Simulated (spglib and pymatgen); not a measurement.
# KCrCl3 in P4mm

```cif
data_Cl3CrK
_chemical_formula_sum 'K1 Cr1 Cl3'
_space_group_name_H-M_alt 'P4mm'
_space_group_IT_number 99
_space_group_name_Hall 'P 4 -2'
_cell_length_a 4.97792
_cell_length_b 4.97792
_cell_length_c 4.97062
_cell_angle_alpha 90.000
_cell_angle_beta 90.000
_cell_angle_gamma 90.000
loop_
_atom_site_label
_atom_site_type_symbol
_atom_site_symmetry_multiplicity
_atom_site_Wyckoff_symbol
_atom_site_fract_x
_atom_site_fract_y
_atom_site_fract_z
_atom_site_occupancy
K1 K 1 a 0.00000 0.00000 0.99676 1
Cr1 Cr 1 b 0.50000 0.50000 0.48507 1
Cl1 Cl 2 c 0.00000 0.50000 0.48536 1
Cl2 Cl 1 b 0.50000 0.50000 0.98504 1
```

**Question.** What layers does a cut along (100) meet, and what is the surface unit cell?

**Answer.** Surface mesh 4.971 Å × 4.978 Å, angle 90.0°, area 24.74 Å². The stacking repeats (up to a lateral shift) every 4.978 Å. Layers (atoms within 0.1 Å grouped), per mesh:

| layer | height (Å) | atoms | gap to next (Å) |
|---|---|---|---|
| 1 | 0.00 | Cl2 Cr | 2.49 |
| 2 | 2.49 | Cl K | 2.49 |

The structure is the DFT-relaxed one (GGA, GGA+U or r2SCAN) of Materials Project entry mp-998420. Analysis: spglib and pymatgen, 0.01 Å.
